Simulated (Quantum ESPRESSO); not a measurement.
Worked example: dielectric-response calculation of HfO2 (Fm-3m, 3 atoms in the cell) in Quantum ESPRESSO.

Method: PBE, PseudoDojo standard norm-conserving (PBE) pseudopotentials (plane waves; Quantum ESPRESSO 7.5).

```yaml
crystal:
  lattice:
    - [0.00000, 2.53238, 2.53238]
    - [2.53238, 0.00000, 2.53238]
    - [2.53238, 2.53238, 0.00000]
  atoms:
    - { symbol: Hf, position: [0.00000, 0.00000, 0.00000] }
    - { symbol: O, position: [0.25000, 0.25000, 0.25000] }
    - { symbol: O, position: [0.75000, 0.75000, 0.75000] }
```

Reference input (self-consistent single point, DFT, PBE, plane waves, PseudoDojo standard norm-conserving (PBE) pseudopotentials): ecutwfc = 85 Ry; occupations = smearing; smearing = fd; degauss = 0.00147 Ry; potentials = {Hf: Hf.upf, O: O.upf}; K_POINTS = automatic 8 8 8 0 0 0; conv_thr = 1e-10 Ry; mixing_beta = 0.3. This run's input differs from it in these lines:

```diff
@@ -13,5 +13,4 @@
     ecutwfc = 85,
-    occupations = 'smearing',
-    smearing = 'fd',
-    degauss = 0.00147,
+    occupations = 'fixed',
+    nbnd = 14,
 /
@@ -33,3 +32,3 @@
 K_POINTS {automatic}
-8 8 8  0 0 0
+7 7 7  1 1 1
```

Step 2 (ph.x):

```fortran
phonons at the zone centre
&INPUTPH
    prefix = 'hfo2',
    outdir = './tmp/',
    tr2_ph = 1.0d-14,
    trans = .false.,
    epsil = .true.,
    zeu = .true.,
/
0.0 0.0 0.0
```

Log, with long lists cut:

Output of step 1:

```
     Self-consistent Calculation

     iteration #  1     ecut=    85.00 Ry     beta= 0.30

     total energy              =    -179.24822624 Ry
     estimated scf accuracy    <       1.08332224 Ry

     iteration #  2     ecut=    85.00 Ry     beta= 0.30

     total energy              =    -179.37993783 Ry
     estimated scf accuracy    <       0.07170845 Ry

     iteration #  3     ecut=    85.00 Ry     beta= 0.30

     total energy              =    -179.40334364 Ry
     estimated scf accuracy    <       0.02676832 Ry

   [... 10 blocks of this kind left out ...]

     iteration # 14     ecut=    85.00 Ry     beta= 0.30

     total energy              =    -179.41041512 Ry
     estimated scf accuracy    <          2.7E-10 Ry

     iteration # 15     ecut=    85.00 Ry     beta= 0.30
     End of self-consistent calculation

     highest occupied, lowest unoccupied level (ev):    12.3020   16.3716

!    total energy              =    -179.41041512 Ry
     estimated scf accuracy    <          1.9E-11 Ry

     convergence has been achieved in  15 iterations

     Forces acting on atoms (cartesian axes, Ry/au):

     atom    1 type  1   force =     0.00000000   -0.00000000   -0.00000000
   [... zero for the other atoms too ...]

     Total force =     0.000000     Total SCF correction =     0.000000

          total   stress  (Ry/bohr**3)                   (kbar)     P=       23.66
   0.00016085   0.00000000  -0.00000000           23.66        0.00       -0.00
   0.00000000   0.00016085  -0.00000000            0.00       23.66       -0.00
   0.00000000  -0.00000000   0.00016085            0.00       -0.00       23.66

   JOB DONE.
```

Output of step 2:

```
     Reading xml data from directory:

     ./tmp/hfo2.save/

     G-vector sticks info
     --------------------
     sticks:   dense  smooth     PW     G-vecs:    dense   smooth      PW
     Sum        1069    1069    313                23289    23289    3839

     Reading collected, re-writing distributed wavefunctions in ./tmp/

     Number and degeneracy of irreps per q-point
       N         xq(1)         xq(2)         xq(3)   N irreps
       1   0.000000000   0.000000000   0.000000000       3
        3   3   3

     Calculation of q =    0.0000000   0.0000000   0.0000000

     phonons at the zone centre

     bravais-lattice index     =            0
     lattice parameter (alat)  =       6.7677  a.u.
     unit-cell volume          =     219.1862 (a.u.)^3
     number of atoms/cell      =            3
     number of atomic types    =            2
     kinetic-energy cut-off    =      85.0000  Ry
     charge density cut-off    =     340.0000  Ry
     convergence threshold     =      1.0E-14
     beta                      =       0.7000
     number of iterations used =            4
     Exchange-correlation= PBE
   [... lines left out ...]
        k(    3) = (   0.2525381   0.2525381  -0.1515229), wk =   0.0349854
   [... 41 lines left out ...]

     ./Hf.upf
     Pseudo is Norm-conserving + core correction, Zval = 12.0
     Using radial grid of 1656 points,  8 beta functions with:

     ./O.upf
     Pseudo is Norm-conserving + core correction, Zval =  6.0
     Using radial grid of  936 points,  5 beta functions with:

     Mode symmetry, O_h (m-3m)  point group:

     Electric field:
     Dielectric constant
     Born effective charges as d Force / d E

     Atomic displacements:
     There are    3 irreducible representations

     Representation     1      3 modes -  To be done

     Representation     2      3 modes -  To be done

     Representation     3      3 modes -  To be done
     Electric Fields Calculation

      iter #   1   av.it.:   7.9
      thresh= 1.000E-02 alpha_mix =  0.700 |ddv_scf|^2 =  2.774E-08

      iter #   2   av.it.:  15.1
      thresh= 1.665E-05 alpha_mix =  0.700 |ddv_scf|^2 =  1.375E-09

   [... 3 blocks of this kind left out ...]

      iter #   6   av.it.:  15.1
      thresh= 3.092E-08 alpha_mix =  0.700 |ddv_scf|^2 =  6.533E-16

     End of electric fields calculation
          Dielectric constant in cartesian axis

          (       5.156975076      -0.000000000       0.000000000 )
          (      -0.000000000       5.156975076       0.000000000 )
          (       0.000000000       0.000000000       5.156975076 )

          Effective charges (d Force / dE) in cartesian axis without acoustic sum rule applied (asr)

           atom    1  Hf    Mean Z*:        5.50199
      Ex  (        5.50199        0.00000        0.00000 )
      Ey  (        0.00000        5.50199        0.00000 )
      Ez  (        0.00000        0.00000        5.50199 )
           atom    2  O     Mean Z*:       -2.75099
      Ex  (       -2.75099        0.00000        0.00000 )
      Ey  (        0.00000       -2.75099        0.00000 )
      Ez  (        0.00000        0.00000       -2.75099 )
           atom    3  O     Mean Z*:       -2.75099
      Ex  (       -2.75099        0.00000        0.00000 )
      Ey  (        0.00000       -2.75099        0.00000 )
      Ez  (        0.00000        0.00000       -2.75099 )

          Effective charges Sum: Mean:        0.00002
              0.00002        0.00000        0.00000
              0.00000        0.00002        0.00000
              0.00000        0.00000        0.00002

          Effective charges (d Force / dE) in cartesian axis with asr applied:
           atom    1  Hf    Mean Z*:        5.50198
      E*x (        5.50198        0.00000        0.00000 )
      E*y (        0.00000        5.50198        0.00000 )
      E*z (        0.00000       -0.00000        5.50198 )
           atom    2  O     Mean Z*:       -2.75099
      E*x (       -2.75099        0.00000       -0.00000 )
      E*y (        0.00000       -2.75099       -0.00000 )
      E*z (        0.00000       -0.00000       -2.75099 )
           atom    3  O     Mean Z*:       -2.75099
      E*x (       -2.75099       -0.00000        0.00000 )
      E*y (       -0.00000       -2.75099        0.00000 )
      E*z (       -0.00000        0.00000       -2.75099 )
   JOB DONE.
```

The run converged in 15 iterations. 

Summary of the result:
```
Item                                                                                                         Result
----------------------------------------------------------------------------------------  -------------------------
Free energy E − TS                                                                                    -2441.0031 eV
Top of the valence band (on the code's own zero)                                                           12.30 eV
Gap on the k-point mesh                                                                                     4.07 eV
Pressure                                                                                                   2.37 GPa
ε∞ at this k-point mesh, which may be far from converged in small-gap cells (xx, yy, zz)           5.16, 5.16, 5.16
Born charges at this mesh (mean of the diagonal, e)                                       Hf 5.50, O -2.75, O -2.75
```

The starting cell has typed, rounded lattice constants, without a prior relaxation at this level. Its lattice was rescaled by up to half a per cent. Spin-orbit coupling is off. The shifted mesh does not hold Γ, so a gap read on it misses any band edge there.
